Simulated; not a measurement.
A set of related cells and their size of the site moment on Co.

Cell A: a sheet of composition Co2 laid out as a (0001) plane of Co (hcp, P6₃/mmc), 2 atoms, hexagonal cell of 2.49 Å (5.4 Å²), symmetry P-3m1 within 0.02 Å, 1.9 Å thick under 16 Å of vacuum, in-plane vectors held at the crystal's; planes from bottom to top: Co × 2; all atoms within 0.5 Å of the crystal's sites, in a cell too small to show a reconstruction; a model cell; spin state with PBE: parallel moments, net moment 3.4 μB a cell, k-point mesh 21×21×1.
```
Co
1.0
    2.49334     0.00000     0.00000
    1.24667     2.15930     0.00000
    0.00000     0.00000    18.01263
Co
2
Direct
  0.66667   0.66667   0.44683
  0.00000   0.00000   0.55317
```

Cell B: a slab of Co (hcp, P6₃/mmc) cut along (0001), 4 atoms, hexagonal cell of 2.49 Å (5.4 Å²), symmetry P-3m1 within 0.02 Å, 6.0 Å thick under 16 Å of vacuum, in-plane vectors held at the crystal's; planes from bottom to top: Co × 4; all atoms within 0.5 Å of the crystal's sites, in a cell too small to show a reconstruction; spin state with PBE: parallel moments, net moment 6.7 μB a cell, k-point mesh 21×21×1.
```xyz
4
Lattice="2.4933 0.0000 0.0000 1.2467 2.1593 0.0000 0.0000 0.0000 22.0379" Properties=species:S:1:pos:R:3 pbc="T T T"
Co     2.4933     1.4395     8.0327
Co     0.0000     0.0000     9.9851
Co     2.4933     1.4395    12.0528
Co     0.0000     0.0000    14.0052
```

Cell C: a slab of Co (hcp, P6₃/mmc) cut along (0001), 8 atoms, hexagonal cell of 2.49 Å (5.4 Å²), symmetry P-3m1 within 0.02 Å, 14.0 Å thick under 16 Å of vacuum, in-plane vectors held at the crystal's; planes from bottom to top: Co × 8; all atoms within 0.5 Å of the crystal's sites, in a cell too small to show a reconstruction; spin state with PBE: parallel moments, net moment 13.2 μB a cell, k-point mesh 21×21×1.
```yaml
crystal:
  lattice:
    - [2.49334, 0.00000, 0.00000]
    - [1.24667, 2.15930, 0.00000]
    - [0.00000, 0.00000, 30.08840]
  atoms:
    - { symbol: Co, position: [0.66667, 0.66667, 0.26657] }
    - { symbol: Co, position: [0.00000, 0.00000, 0.33168] }
    - { symbol: Co, position: [0.66667, 0.66667, 0.39968] }
    - { symbol: Co, position: [0.00000, 0.00000, 0.46626] }
    - { symbol: Co, position: [0.66667, 0.66667, 0.53374] }
    - { symbol: Co, position: [0.00000, 0.00000, 0.60032] }
    - { symbol: Co, position: [0.66667, 0.66667, 0.66832] }
    - { symbol: Co, position: [0.00000, 0.00000, 0.73343] }
```

Cell D: Co (hcp, P6₃/mmc), 2 atoms in the cell; spin state with PBE: parallel moments, net moment 3.2 μB a cell, k-point mesh 30×30×16 on the run's own vectors.
```
Co
1.0
    2.49323     0.00000     0.00000
   -1.24661     2.15920     0.00000
    0.00000     0.00000     4.03674
Co
2
Direct
  0.33333   0.66667   0.75000
  0.66667   0.33333   0.25000
```

All numbers come from an electronic-structure code, plane waves with PAW, its PAW set soft_1, cutoff 420 eV, 500 eV for r2SCAN. The structures are at rest with PBE, within the held lattices; other levels are single points on them. Neutral cells; Fermi-Dirac smearing of at most 0.10 eV in the solids, energies taken to zero width. The lattices are those relaxed with PBE or held as stated, so at other levels the solids can be strained, which adds to the spread. The structures are the rest points that the relaxations reached, not proven lowest. No search over spin orders was made beyond those shown. Values are for these cell sizes. A dispersion term ran beside these levels; it doesn't touch the electrons. Spin density integrated in a sphere around each atom; mean over the atoms, with the range where they differ.

Values (μB):

| cell | PBE | r2SCAN |
|---|---|---|
| A | 1.77 | 2.00 |
| B | 1.75 (1.72 to 1.78) | 1.95 (1.92 to 1.98) |
| C | 1.72 (1.69 to 1.78) | 1.92 (1.90 to 1.97) |
| D | 1.68 | 1.90 |

With PBE the value is lowest for D and highest for A. With r2SCAN the value is lowest for D and highest for A.
